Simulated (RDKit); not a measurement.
Job for RDKit: UFF on C3H6OSi (SMILES C=C=CO[SiH3]).

```python
from rdkit import Chem
from rdkit.Chem import AllChem, rdDetermineBonds

blocks = [
'''11

C     2.01132355    0.50033414    0.61665327
C     1.15506894    0.28970385   -0.34085852
C     0.30383508    0.08036082   -1.30887580
O    -1.01702818   -0.25080122   -1.15553046
Si   -1.77794947   -0.44531039    0.31257325
H     2.16176943    1.48898458    1.03982369
H     2.61057029   -0.30390783    1.03287802
H     0.59511786    0.15725625   -2.34958120
H    -3.16905878   -0.79174916   -0.03377228
H    -1.72933232    0.80891973    1.09681003
H    -1.14431638   -1.53379078    1.08988001
''',
]
mol = None
for b in blocks:
    f = Chem.MolFromXYZBlock(b)
    rdDetermineBonds.DetermineBonds(f, charge=0)
    mol = f if mol is None else Chem.CombineMols(mol, f)
Chem.SanitizeMol(mol)
print(Chem.MolToSmiles(Chem.RemoveHs(mol)))
ff = AllChem.UFFGetMoleculeForceField(mol, vdwThresh=100.0, ignoreInterfragInteractions=False)
e = ff.CalcEnergy()
print(f'UFF energy {e:.6f} kcal/mol')
```

It printed:

```
C=C=CO[SiH3]
UFF energy 7.983139 kcal/mol
```

The run finished.

Cost: about 0.03 core-seconds (a rough figure).
